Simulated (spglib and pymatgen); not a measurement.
This cell was written in a non-standard basis with a shifted origin.

```
CsGaS3
1.0
    7.65689     0.00000     0.00000
   -1.95866   -12.64182     6.16369
    9.61555     0.00000    -6.16369
Cs Ga S
4 4 12
Direct
  0.24985   0.74308   0.59792
  0.31819   0.24308   0.03502
  0.48545   0.57582   0.86776
  0.41711   0.07582   0.43066
  0.26079   0.43078   0.64867
  0.93185   0.93078   0.35967
  0.80345   0.38812   0.10601
  0.47451   0.88812   0.81701
  0.11954   0.33255   0.53915
  0.26956   0.83255   0.27273
  0.71015   0.48399   0.36926
  0.94731   0.74452   0.46038
  0.37607   0.98399   0.74550
  0.35923   0.33491   0.72018
  0.61576   0.98635   0.92653
  0.11745   0.07438   0.29024
  0.61785   0.24452   0.17544
  0.78799   0.57438   0.00530
  0.46574   0.48635   0.19295
  0.02515   0.83491   0.09642
```

Find the space group, the conventional cell and the occupied Wyckoff positions.

Monoclinic, point group 2/m, Pearson symbol mP20; the primitive cell holds 20 atoms. Sites, in one of the equivalent choices of origin:

Space group P2₁/c (No. 14); a = 7.657 Å, b = 12.642 Å, c = 6.467 Å, α = 90.00°, β = 107.63°, γ = 90.00°

| atom | site | symmetry | x | y | z |
|---|---|---|---|---|---|
| Cs | 4e | 1 | 0.7473 | 0.4164 | 0.2186 |
| Ga | 4e | 1 | 0.1910 | 0.2713 | 0.1445 |
| S | 4e | 1 | 0.0211 | 0.1755 | 0.3119 |
| S | 4e | 1 | 0.4418 | 0.1731 | 0.1332 |
| S | 4e | 1 | 0.3072 | 0.4149 | 0.3575 |

Structure: Materials Project mp-562726, relaxed with DFT. Worked out with spglib and pymatgen to 0.01 Å.
